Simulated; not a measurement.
Unnamed-code run on SrMg₂Bi₂ (P-3m1, 5 atoms in the cell): self-consistent single point.

Method: HSE06, default PAW files made with PBE (plane waves; the unnamed code).

```
Sr(MgBi)2
1.0
    4.78721     0.00000     0.00000
   -2.39360     4.14584     0.00000
    0.00000     0.00000     7.91264
Sr Mg Bi
1 2 2
Cartesian
  0.00000   0.00000   0.00000
  2.39361   1.38195   2.96756
  0.00000   2.76390   4.94508
  2.39361   1.38195   5.90861
  0.00000   2.76390   2.00403
```

Reference input (self-consistent single point, DFT, HSE06, plane waves, default PAW files made with PBE): basis.ecutwfc = 420 eV; kpoints.mp_grid.grid = 4 4 2; hamiltonian.xc = hse06; hamiltonian.pseudopotentials = {kind: paw} (the program's default PAW files); scf.occupations.method = gaussian; scf.occupations.width = 0.02 eV. This run's input differs from it in these lines:

Input for the unnamed code:
```diff
@@ -12,3 +12,3 @@
 basis:
-  ecutwfc: 420.0
+  ecutwfc: 335.0
 kpoints:
```

The program printed (abridged):

```
   [... inner SCF lines left out ...]
SCF 1 stopped early in 4 iterations: F = -32187.772790 eV  dr2 = 2.05e-5
Functional: x = pbe(κ = 0.804, μ = 0.2195149727645171) + 0.25 (exact − pbe) at short range (hse, ω = 0.20786987370883472 Å⁻¹), c = pbe(β = 0.06672455060314922); HSE06 as pw.x's `hse` composes it (authors' and Libxc's form: `xc: wpbeh`)
Exchange kernel: α = 0.2500, screened, ω = 0.2079 Å⁻¹, Wigner–Seitz truncation, v(0) = 1040.1499 eV·Å³, q-mesh 4×4×2, nearest image of the exchange supercell L = 15.83 Å, pair-density grid 20×20×36, without the augmentation charges, whose exchange [...]
SCF 2 stopped early in 8 iterations: F = -32199.061222 eV  dr2 = 1.71e-6
hybrid outer 1: dexx = +1.334e-2 eV, tail = 5.39e-5 eV
Exchange kernel: α = 0.2500, screened, ω = 0.2079 Å⁻¹, Wigner–Seitz truncation, v(0) = 1040.1499 eV·Å³, q-mesh 4×4×2, nearest image of the exchange supercell L = 15.83 Å, pair-density grid 20×20×36, without the augmentation charges, whose exchange [...]
SCF 3 converged in 5 iterations: F = -32199.061171 eV  dr2 = 1.13e-9
hybrid outer 2: dexx = +5.755e-7 eV, tail = 2.71e-8 eV, Δε = 1.98e-3 eV (about 6.54e-5 eV left of the loop's levels), ΔF = 2.37e-3 eV/Å (tail 5.77e-4)
hybrid SCF converged: 2 outer / 13 inner (+4 warm-up), last move |dexx| = 5.75e-7 eV, tail = 2.71e-8 eV
Stability not checked (fock_operator)
Free energy (F): -32199.061171 eV
Frozen-core exchange: fock
Internal energy: -32199.061171 eV  (E = F + TS)
E sigma→0 (E₀):  -32199.061171 eV
Fermi energy:    7.822232 eV
--- Forces (eV/Å), atoms counted from 1 ---
  atom   1  Sr     0.00000000     0.00000000     0.00000000
  atom   2  Mg    -0.00000000     0.00000000    -0.02721123
  atom   3  Mg     0.00000000    -0.00000000     0.02721123
  atom   4  Bi    -0.00000000     0.00000000     0.00965840
  atom   5  Bi     0.00000000    -0.00000000    -0.00965840
--- Stress (GPa, compression-positive) ---
        0.848303      -0.000000       0.000000
       -0.000000       0.848303       0.000000
        0.000000       0.000000       0.664846
  P = ⅓ Tr σ = 0.7872 GPa (7.872 kbar)
  The stress holds the Pulay correction. Without it, at fixed plane waves, as pw.x and ABINIT print it: P = 0.3542 GPa
```

The run converged, with 17 iterations in all over 3 SCF loops. Against the reference run the free energy goes up by 5.8 meV/atom, the pressure hardly changes (0.77 to 0.79 GPa), the largest force stays at 0.027 eV/Å and the gap on the mesh moves little (1.179 to 1.177 eV).

The starting cell comes from a database of computed structures (which also holds hypothetical and non-ambient phases and stackings), without a prior relaxation at this level. Its lattice was rescaled by a random factor within 2.5 % of one. Spin-orbit coupling is off. The unnamed code's pressure includes its estimate of the finite-basis (Pulay) stress. The cutoff lies below the one recommended for these files.

Cost on one core of a shared machine: roughly 40 s.
